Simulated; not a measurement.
Troubleshooting the program: a failed run on NaHgPO4 (Cmcm, 14 atoms in the cell). The aim is a self-consistent single point with DFT, PBEsol, plane waves, default PAW files made with PBE.

Input as run:

Input for the program:
```yaml
# Na2Hg2P2O9
crystal:
  lattice:
    - [3.06412500, -4.90691900, 0.00000000]
    - [3.06412500, 4.90691900, 0.00000000]
    - [0.00000000, 0.00000000, 6.70894700]
  atoms:
    - { symbol: Na, position: [0.50000000, 0.50000000, 0.00000000] }
    - { symbol: Na, position: [0.50000000, 0.50000000, 0.50000000] }
    - { symbol: Hg, position: [0.81187000, 0.18813000, 0.25000000] }
    - { symbol: Hg, position: [0.18813000, 0.81187000, 0.75000000] }
    - { symbol: P, position: [0.13923000, 0.86077000, 0.25000000] }
    - { symbol: P, position: [0.86077000, 0.13923000, 0.75000000] }
    - { symbol: O, position: [0.73989000, 0.83473000, 0.75000000] }
    - { symbol: O, position: [0.26011000, 0.16527000, 0.25000000] }
    - { symbol: O, position: [0.83473000, 0.73989000, 0.25000000] }
    - { symbol: O, position: [0.16527000, 0.26011000, 0.75000000] }
    - { symbol: O, position: [0.75455000, 0.24545000, 0.93454000] }
    - { symbol: O, position: [0.24545000, 0.75455000, 0.06546000] }
    - { symbol: O, position: [0.24545000, 0.75455000, 0.43454000] }
    - { symbol: O, position: [0.75455000, 0.24545000, 0.56546000] }
    - { symbol: O, position: [0.75455000, 0.24545000, 0.93454000] }
kpoints:
  mp_grid: { grid: [5, 5, 4] }
hamiltonian:
  xc: pbesol
  pseudopotentials: { kind: paw }
scf:
  occupations: { method: fixed }
output:
  forces: true
  eigenvalues: true
  stress: true
```

Log, with long lists cut:

```
Error: atoms 10 (O) and 14 (O) coincide: fractional positions [0.75455, 0.24545, 0.93454] and [0.75455, 0.24545, 0.93454] are 0.00e0 Å apart, within the symmetry tolerance 1e-5 (fractional) on every axis — remove the duplicate or separate the sites (indices count the expanded atom list at the failing check: the typed cell's during the `space_group:` round-trip, otherwise the final one with `supercell:` and `defects:` applied)
```

### Question
From the messages shown, name the fault and mend the input.

### Answer
The fault is one atom entered twice; here the program stops on it instead of giving results. To fix it, remove the duplicate atom. The program stopped before any SCF iteration.

The sound input it was made from differs as follows (other fixes are possible):
```diff
-# Na2Hg2P2O9
+# NaHgPO4
-    - { symbol: O, position: [0.75455000, 0.24545000, 0.93454000] }
```

With that input, the run converged in 8 iterations: free energy E − TS (on the zero of these files) -36258.1704 eV; top of the valence band (on the code's own zero) 4.91 eV; gap on the k-point mesh 0.99 eV; pressure -11.27 GPa; largest force (vector length) 1.523 eV/Å (DFT, PBEsol, plane waves, default PAW files made with PBE).

On the sound input: the starting cell comes from a database of computed structures (which also holds hypothetical and non-ambient phases and stackings), without a prior relaxation at this level. Its lattice was rescaled by a random factor within 2.5 % of one. Spin-orbit coupling is off. With a pressure of about -11 GPa the cell is away from its equilibrium volume at this level. Forces in this geometry exceed 1 eV/Å. The program's pressure includes its estimate of the finite-basis (Pulay) stress. Without the estimate this run gives -11.79 GPa.
